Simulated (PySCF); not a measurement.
Gas-phase reaction: SnHF3 + H → SnH2 + 3 F

Energies from PySCF, thermal terms from the rigid-rotor harmonic-oscillator model, ideal gas at 1 bar. † marks an energy on the PBE0/def2-TZVP geometry and frequencies; other levels use their own. MP2 and CCSD(T) freeze the core. Open shells (unrestricted): H (multiplicity 2), F (multiplicity 2); the rest are closed-shell singlets. Spin-orbit splitting is ignored; it lowers the true energy and changes the entropy of F. B3LYP is the form with VWN-RPA correlation. Sn: scalar-relativistic def2 core potential, no spin-orbit coupling. SnHF3, SnH2: computed as isolated molecules; such fragments, hydroxides, amides, oligomers or adducts are transient or little studied in the gas. MP2 isn't extrapolated to the basis-set limit. CCSD(T) isn't extrapolated to the basis-set limit.

| level | ΔH°(298 K), kJ |
|---|---|
| B3LYP/def2-TZVP† | 999 |
| CCSD(T)/def2-SVP† | 934 |
| MP2/def2-SVP† | 1050 |
| MP2/def2-TZVPP† | 1108 |
| PBE/def2-SVP | 1061 |
| PBE0/def2-QZVP† | [?] |
| PBE0/def2-SVP† | [?] |
| PBE0/def2-TZVP | 1014 |
| ωB97M-V/def2-TZVP† | [?] |
| ωB97X-V/def2-TZVP† | [?] |

Q: Some entries are withheld; supply them.

A: 
- PBE0/def2-QZVP†, ΔH°(298 K), kJ: 1027
- PBE0/def2-SVP†, ΔH°(298 K), kJ: 968
- ωB97M-V/def2-TZVP†, ΔH°(298 K), kJ: 1036
- ωB97X-V/def2-TZVP†, ΔH°(298 K), kJ: 1049
